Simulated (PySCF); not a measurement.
difluoro(methoxymethyl)borane (C2H5BF2O), SMILES COCB(F)F. Atoms are numbered in the order given.

```xyz
11

C     -0.0776     2.5989     0.0000
O      0.4166     1.2873     0.0000
C     -0.6003     0.3232     0.0000
B     -0.0129    -1.1297     0.0000
F     -0.8390    -2.1667     0.0000
F      1.2797    -1.3816     0.0000
H      0.7832     3.2825     0.0000
H     -0.6976     2.8067     0.8968
H     -0.6976     2.8067    -0.8968
H     -1.2777     0.4281     0.8809
H     -1.2777     0.4281    -0.8809
```

Geometry optimised at r2SCAN-D4/def2-SVP. Other conformers were not sampled.

Level of theory: PBE0/def2-TZVP in PySCF.

The molecule is in vacuum.

```
Quantity                                                                                                        Value
---------------------------------------------------------------------------------------------  ----------------------
total energy                                                                                       -378.84628 hartree
point group                                                                                                        Cs
highest occupied level                                                                                       -7.82 eV
lowest empty level                                                                                            0.28 eV
orbital gap                                                                                                   8.10 eV
dipole moment                                                                                                  2.41 D
quadrupole, principal values (traceless, Buckingham form, about the centre of nuclear charge)   -3.87, 1.14, 2.72 D·Å
mean static polarisability                                                                       42.7 bohr³ (6.33 Å³)
polarisability, principal values                                                               36.5, 41.4, 50.2 bohr³
```
